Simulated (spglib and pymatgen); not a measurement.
# Cr₃Ge structure problem

```yaml
crystal:
  lattice:
    - [4.54939, 0.00000, 0.00000]
    - [0.00000, 4.54939, 0.00000]
    - [0.00000, 0.00000, 4.54939]
  atoms:
    - { symbol: Cr, position: [0.25000, 0.00000, 0.50000] }
    - { symbol: Cr, position: [0.75000, 0.00000, 0.50000] }
    - { symbol: Cr, position: [0.50000, 0.75000, 0.00000] }
    - { symbol: Cr, position: [0.50000, 0.25000, 0.00000] }
    - { symbol: Cr, position: [0.00000, 0.50000, 0.75000] }
    - { symbol: Cr, position: [0.00000, 0.50000, 0.25000] }
    - { symbol: Ge, position: [0.00000, 0.00000, 0.00000] }
    - { symbol: Ge, position: [0.50000, 0.50000, 0.50000] }
```

Give it as an XYZ file.


```xyz
8
Lattice="4.5494 0.0000 0.0000 0.0000 4.5494 0.0000 0.0000 0.0000 4.5494" Properties=species:S:1:pos:R:3 pbc="T T T"
Cr     1.1373     0.0000     2.2747
Cr     3.4120     0.0000     2.2747
Cr     2.2747     3.4120     0.0000
Cr     2.2747     1.1373     0.0000
Cr     0.0000     2.2747     3.4120
Cr     0.0000     2.2747     1.1373
Ge     0.0000     0.0000     0.0000
Ge     2.2747     2.2747     2.2747
```

The structure is the DFT-relaxed one (GGA, GGA+U or r2SCAN) of Materials Project entry mp-20685. By spglib and pymatgen, symprec 0.01 Å.
